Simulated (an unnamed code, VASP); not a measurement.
# Cross-check of SnTe2 (1T-SnTe2, 1 layer) between VASP and the unnamed code, part 2 of 2

Wanted: the spread between two codes on one cell, functional and k mesh. Of the first pair: The structure shown is the start of the unnamed-code relaxation below; VASP solves that cell, so the two are compared at the walk's first step.

VASP 6.6.1 and the unnamed code.

So far: The starting structure; the unnamed code: relaxation, PBE; VASP: single point, PBE, start cell, pair 1.

## 3. VASP: single point, PBE, start cell, pair 1 (continued)

Level of this step: PBE; plane waves and PAW (Te, Sn_d) (VASP).

Numbers of over 12 decimals in the logs are rounded to 6 here.

From OUTCAR (step 3):

```text
ion  position               nearest neighbor table
   1  0.667  0.333  0.440-   3 2.65   3 2.65   3 2.65
   2  0.333  0.667  0.560-   3 2.65   3 2.65   3 2.65
   3  0.000  0.000  0.500-   1 2.65   2 2.65   2 2.65   1 2.65   2 2.65   1 2.65

  LATTYP: Found a hexagonal cell.
 ALAT       =     3.7845530000
 C/A-ratio  =     6.6064198335

 Subroutine GETGRP returns: Found 12 space group operations
 (whereof 12 operations were pure point group operations)

The static configuration has the point symmetry D_3d.

 Found     19 irreducible k-points:

   k-points           NKPTS =     19   k-points in BZ     NKDIM =     19   number of bands    NBANDS=     19

   dimension x,y,z NGX =    28 NGY =   28 NGZ =  168
   dimension x,y,z NGXF=    56 NGYF=   56 NGZF=  336

   ENCUT  =  400.0 eV  29.40 Ry    5.42 a.u.   6.17  6.17 40.77*2*pi/ulx,y,z

   NELECT =      26.0000    total number of electrons

 k-points in reciprocal lattice and weights: Automatic mesh
   0.00000000  0.00000000  0.00000000       0.007
   0.08333333  0.00000000  0.00000000       0.042
   0.16666667 -0.00000000  0.00000000       0.042
   0.25000000  0.00000000  0.00000000       0.042
   0.33333333 -0.00000000  0.00000000       0.042
   0.41666667 -0.00000000  0.00000000       0.042
   0.50000000  0.00000000  0.00000000       0.021
   0.08333333  0.08333333  0.00000000       0.042
   0.16666667  0.08333333  0.00000000       0.083
[...]
0.33333333  0.25000000  0.00000000       0.083
   0.33333333  0.33333333  0.00000000       0.014

 dipolmoment           0.000000      0.000000      0.000000 electrons x Angstroem

 average (electrostatic) potential at core
       1 -95.7669       2 -95.7669       3-109.1400

 E-fermi :  -1.5932

 k-point     1 :       0.0000    0.0000    0.0000
  band No.  band energies     occupation
    ...
      9      -3.2695      2.00000
     10      -2.6764      2.00000
     11      -2.6764      2.00000
     12      -1.8280      1.98189
     13      -1.8280      1.98189
     14       0.5280      0.00000
     15       1.0238      0.00000
     16       1.9582      0.00000
     17       1.9582      0.00000
     18       2.7202      0.00000
    ...

 k-point     2 :       0.0833    0.0000    0.0000
  band No.  band energies     occupation
    ...
      9      -3.6462      2.00000
     10      -3.2008      2.00000
     11      -3.0844      2.00000
     12      -2.3089      2.00000
     13      -1.6435      1.46456
     14       0.9186      0.00000
     15       1.5107      0.00000
     16       2.0845      0.00000
     17       2.1770      0.00000
     18       2.9467      0.00000
    ...

 k-point     3 :       0.1667   -0.0000    0.0000
  band No.  band energies     occupation
    ...
      9      -5.1311      2.00000
     10      -3.7587      2.00000
     11      -3.3427      2.00000
     12      -3.0526      2.00000
     13      -1.5711      0.78206
     14       0.3960      0.00000
     15       2.1863      0.00000
     16       2.7813      0.00000
     17       2.8978      0.00000
     18       3.0771      0.00000
    ...

  Total       14.7996654     14.7996650     15.4405579     -0.0000023     -0.0000000      0.0000000
  in kB       76.4578196     76.4578177     79.7687891     -0.0000117     -0.0000000      0.0000000
  external PRESSURE =      77.5614755 kB  Pullay stress =       0.0000000 kB

  energy-cutoff  :      400.00
  volume of cell :      310.13
      direct lattice vectors                 reciprocal lattice vectors
     3.784553000  0.000000000  0.000000000     0.264231998  0.152554457  0.000000000
    -1.892277000  3.277519000  0.000000000     0.000000000  0.305108834  0.000000000
     0.000000000  0.000000000 25.002346000     0.000000000  0.000000000  0.039996247

 POSITION                                       TOTAL-FORCE (eV/Angst)
 -----------------------------------------------------------------------------------
      1.89228      1.09251     11.00000         0.000000     -0.000000     -5.150014
      0.00000      2.18501     14.00235        -0.000000      0.000000      5.150014
      0.00000      0.00000     12.50117         0.000000     -0.000000      0.000000
 -----------------------------------------------------------------------------------
    total drift:                               -0.000244     -0.000000      0.000000

  FREE ENERGIE OF THE ION-ELECTRON SYSTEM (eV)
  ---------------------------------------------------
  free  energy   TOTEN  =        -8.0564822163 eV

  energy  without entropy=       -8.0465060626  energy(sigma->0) =       -8.05149414

 vacuum level on the upper side and lower side of the slab         3.413         3.413

 total charge
# of ion       s       p       d       tot
------------------------------------------
    1        1.395   2.127   0.054   3.576
    2        1.395   2.127   0.054   3.576
    3        1.095   1.393  10.206  12.693
--------------------------------------------------
tot          3.885   5.647  10.314  19.846

[... 3 further parts left out ...]
```

## 4. Comparison

Known differences besides the potentials themselves: the data sets hold 46 valence electrons in the unnamed code (on its default PAW (the set named soft_2) files) and 26 in VASP; the cutoff is 420 eV in the unnamed code and 400 eV in VASP. Total energies have different zeros and are not compared.

Forces (eV/Å; atoms numbered as in POSCAR):

| atom | unnamed code x, y, z | VASP x, y, z |
| --- | --- | --- |
| Te1 | 0.000, 0.000, -5.103 | 0.000, 0.000, -5.150 |
| Te2 | 0.000, 0.000, 5.103 | 0.000, 0.000, 5.150 |
| Sn3 | 0.000, 0.000, 0.000 | 0.000, 0.000, 0.000 |

The forces differ by 22 meV/Å r.m.s., which is 0.9 % of the r.m.s. force of 2.428 eV/Å (both taken over all components). Where the cell holds vacuum, a pressure given here is an average over it and none of the material.

## 5. The unnamed code: relaxation, PBE

This run makes the geometry at which the two programs are then compared.

The structure compared here is the end of the unnamed-code relaxation.

This is the run of step 2 again, met here at its other cell.

## 6. VASP: single point, PBE, cell relaxed in part, pair 2

The same cell, functional, mesh and smearing now go to VASP, with its own data sets.

File INCAR:

```
SYSTEM = SnTe2
PREC = Accurate
ENCUT = 500
EDIFF = 1E-06
NELM = 120
ISMEAR = -1
SIGMA = 0.05
LREAL = .FALSE.
ALGO = Normal
GGA = PE
NBANDS = 19
LORBIT = 11
LWAVE = .FALSE.
LCHARG = .FALSE.
ISIF = 2
LDIPOL = .TRUE.
IDIPOL = 3
DIPOL = 0.5 0.5 0.5
LVHAR = .TRUE.
LASPH = .TRUE.
GGA_COMPAT = .FALSE.
NELMDL = -8
```

File POSCAR:

```
SnTe2
1.0
    4.1290680543      0.0000000000      0.0000000000
   -2.0645340271      3.5758778290      0.0000000000
    0.0000000000      0.0000000000     25.0023461027
Te Sn
2 1
Direct
    0.6666666667      0.3333333333      0.4286051822
    0.3333333333      0.6666666667      0.5713948144
    0.0000000000      0.0000000000      0.5000000033
```

File KPOINTS:

```
Automatic mesh
0
Gamma
12 12 1
0 0 0
```

PAW data sets: Te and Sn_d (PBE family, release 64).

Command:

```sh
$ mpirun -np 1 vasp_std
```

Output:

```text
[... set-up lines as in an earlier step ...]
 entering main loop
       N       E                     dE             d eps       ncg     rms          rms(c)
DAV:   1     0.156589190057E+03    0.15659E+03   -0.10108E+04   874   0.993E+02
DAV:   2     0.464608855824E+01   -0.15194E+03   -0.14888E+03   942   0.208E+02
DAV:   3    -0.988372288320E+01   -0.14530E+02   -0.14390E+02   895   0.771E+01
DAV:   4    -0.104253452511E+02   -0.54162E+00   -0.54101E+00  1076   0.165E+01
[...]
DAV:  21    -0.103515752885E+02   -0.35150E-05   -0.44267E-08   765   0.135E-03    0.119E-03
DAV:  22    -0.103515776170E+02   -0.23285E-05   -0.42053E-08   741   0.969E-04    0.430E-04
DAV:  23    -0.103515781574E+02   -0.54041E-06   -0.53909E-09   658   0.333E-04
   1 F= -.10351578E+02 E0= -.10345597E+02  d E =-.119618E-01
```

Hardware: 1 MPI rank of Intel Xeon Platinum 8259CL at 2.50GHz (Skylake/Cascade Lake), shared host.

OUTCAR, selected parts (step 6):

```text
  Total       -0.0129911     -0.0129911      0.0132354     -0.0000000     -0.0000000      0.0000000
  in kB       -0.0563822     -0.0563822      0.0574424     -0.0000000     -0.0000000      0.0000000
  external PRESSURE =      -0.0184407 kB  Pullay stress =       0.0000000 kB

 POSITION                                       TOTAL-FORCE (eV/Angst)
 -----------------------------------------------------------------------------------
      2.06453      1.19196     10.71614        -0.000000      0.000000     -0.007064
     -0.00000      2.38392     14.28621         0.000000     -0.000000      0.007064
      0.00000      0.00000     12.50117        -0.000000      0.000000      0.000000
 -----------------------------------------------------------------------------------
    total drift:                                0.000000      0.000000     -0.000028

  FREE ENERGIE OF THE ION-ELECTRON SYSTEM (eV)
  ---------------------------------------------------
  free  energy   TOTEN  =       -10.3515781574 eV

  energy  without entropy=      -10.3396163821  energy(sigma->0) =      -10.34559727

[... 1 part as in an earlier step ...]

[... 2 further parts left out ...]
[key lines of the parts left out:]
E-fermi :  -2.2845
```

## 7. Comparison

What differs besides the data sets and the points named for the pairs above, as far as they apply: the data sets hold 46 valence electrons in the unnamed code (on its default PAW (the set named soft_2) files) and 26 in VASP; the cutoff is 420 eV in the unnamed code and 500 eV in VASP; the unnamed code's pressure holds a Pulay correction, VASP's none. Total energies have different zeros and are not compared.

Compared:

| quantity | unnamed code | VASP | difference |
| --- | --- | --- | --- |
| pressure (GPa) | -0.01 | 0.00 | -0.01 |
| work function, lower of the two faces (eV) | 5.13 | 5.14 | -0.01 |
| work function, higher of the two faces (eV) | 5.13 | 5.14 | -0.01 |

The largest component of a force difference here is 12 meV/Å. Where the cell holds vacuum, a pressure given here is an average over it and none of the material.

## 8. Results

```json
{
 "r.m.s. force difference (single point, PBE, start cell, pair 1)": "0.91 % of the r.m.s. force",
 "difference in work function, lower of the two faces (single point, PBE, cell relaxed in part, pair 2)": "-0.0054 eV"
}
```

What this shows: The r.m.s. force difference is 0.91 % of the r.m.s. force (single point, PBE, start cell, pair 1), within the 3 % picked in this series as the mark of a large difference. The data sets hold unlike numbers of valence electrons (46 in the unnamed code and 26 in VASP), so part of the differences may come from the potentials. How closely two codes agree says nothing of how well the functional describes the real material.

[Lines on the potential files, build, host, timing and source positions are cut from VASP's logs without a mark.]

[Logs are printed without paths, hosts, clocks, repeated set-up lines and the standing remarks that a program may print on its own settings, such as how far it seeks lower states.]

[Hosts, paths, dates, database ids (printed as entryN), source tags and the programs' standing remarks are cut or masked in the printed files.]

[VASP runs that did not converge can be left out without a line of their own.]
